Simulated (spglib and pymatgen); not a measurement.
```cif
data_F4Gd4Mo4O16
_chemical_formula_sum 'Gd4 Mo4 O16 F4'
_space_group_name_H-M_alt 'P21/c'
_space_group_IT_number 14
_space_group_name_Hall '-P 2ybc'
_cell_length_a 5.32279
_cell_length_b 12.56853
_cell_length_c 6.82079
_cell_angle_alpha 90.000
_cell_angle_beta 112.963
_cell_angle_gamma 90.000
loop_
_atom_site_label
_atom_site_type_symbol
_atom_site_symmetry_multiplicity
_atom_site_Wyckoff_symbol
_atom_site_fract_x
_atom_site_fract_y
_atom_site_fract_z
_atom_site_occupancy
Gd1 Gd 4 e 0.36150 0.05239 0.20064 1
Mo1 Mo 4 e 0.07787 0.35690 0.13025 1
O1 O 4 e 0.23585 0.65316 0.08943 1
O2 O 4 e 0.30579 0.43417 0.03940 1
O3 O 4 e 0.19257 0.22456 0.20588 1
O4 O 4 e 0.00594 0.43063 0.33571 1
F1 F 4 e 0.45088 0.90193 0.03510 1
```

Question: Do the factor-group analysis of the Γ-point phonons.

Answer: Point group 2/m, 28 atoms in the primitive cell, 84 modes. Γ = 21Ag + 21Bg + 21Au + 21Bu. Acoustic: Au + 2Bu. IR active: 20Au + 19Bu. Raman active: 21Ag + 21Bg. Silent: none. (Labels as in phonopy's character tables, standard setting.)

The structure is the DFT-relaxed one (GGA, GGA+U or r2SCAN) of Materials Project entry mp-555179. Worked out with spglib and pymatgen to 0.01 Å.
